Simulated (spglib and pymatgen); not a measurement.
Input:

```
CELL_PARAMETERS angstrom
      0.00000     4.84821     6.10201
      2.91108     0.00000     6.10201
      2.91108     4.84821     0.00000
ATOMIC_POSITIONS crystal
  Na 0.81524 0.18476 0.81524
  Na 0.18476 0.81524 0.18476
  Na 0.43476 0.06524 0.43476
  Na 0.06524 0.43476 0.06524
  S  0.50000 0.50000 0.50000
  S  0.75000 0.75000 0.75000
  O  0.76195 0.87487 0.91821
  O  0.87487 0.76195 0.44497
  O  0.44497 0.91821 0.87487
  O  0.91821 0.44497 0.76195
  O  0.48805 0.37513 0.33179
  O  0.37513 0.48805 0.80503
  O  0.80503 0.33179 0.37513
  O  0.33179 0.80503 0.48805
```

### Question
Reduce this cell to its standard setting and name the space group.

### Answer
Orthorhombic, point group mmm, Pearson symbol oF56; the primitive cell holds 14 atoms. Sites, in one of the equivalent choices of origin:

Space group Fddd, origin choice 1 (No. 70); a = 5.822 Å, b = 9.696 Å, c = 12.204 Å, α = 90.00°, β = 90.00°, γ = 90.00°

| atom | site | symmetry | x | y | z |
|---|---|---|---|---|---|
| Na | 16f | .2. | 0.0000 | 0.1848 | 0.0000 |
| S | 8b | 222 | 0.5000 | 0.5000 | 0.5000 |
| O | 32h | 1 | 0.3535 | 0.0901 | 0.0684 |

The structure is the DFT-relaxed one (GGA, GGA+U or r2SCAN) of Materials Project entry mp-4770. Analysis: spglib and pymatgen, 0.01 Å.
